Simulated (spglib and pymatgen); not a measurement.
Hf$_{2}$Cu in I4/mmm

```cif
data_Cu2Hf4
_chemical_formula_sum 'Hf4 Cu2'
_space_group_name_H-M_alt 'I4/mmm'
_space_group_IT_number 139
_space_group_name_Hall '-I 4 2'
_cell_length_a 3.15283
_cell_length_b 3.15283
_cell_length_c 11.11902
_cell_angle_alpha 90.000
_cell_angle_beta 90.000
_cell_angle_gamma 90.000
loop_
_atom_site_label
_atom_site_type_symbol
_atom_site_symmetry_multiplicity
_atom_site_Wyckoff_symbol
_atom_site_fract_x
_atom_site_fract_y
_atom_site_fract_z
_atom_site_occupancy
Hf1 Hf 4 e 0.00000 0.00000 0.34389 1
Cu1 Cu 2 a 0.00000 0.00000 0.00000 1
```

Task: How many optical modes are there at Γ, of which symmetry, and which show in IR and Raman spectra?

Result: Point group 4/mmm, 3 atoms in the primitive cell, 9 modes. Γ = A1g + Eg + 2A2u + 2Eu. Acoustic: A2u + Eu. IR active: A2u + Eu. Raman active: A1g + Eg. Silent: none. (Labels as in phonopy's character tables, standard setting.)

The structure is the DFT-relaxed one (GGA, GGA+U or r2SCAN) of Materials Project entry mp-30581. By spglib and pymatgen, symprec 0.01 Å.
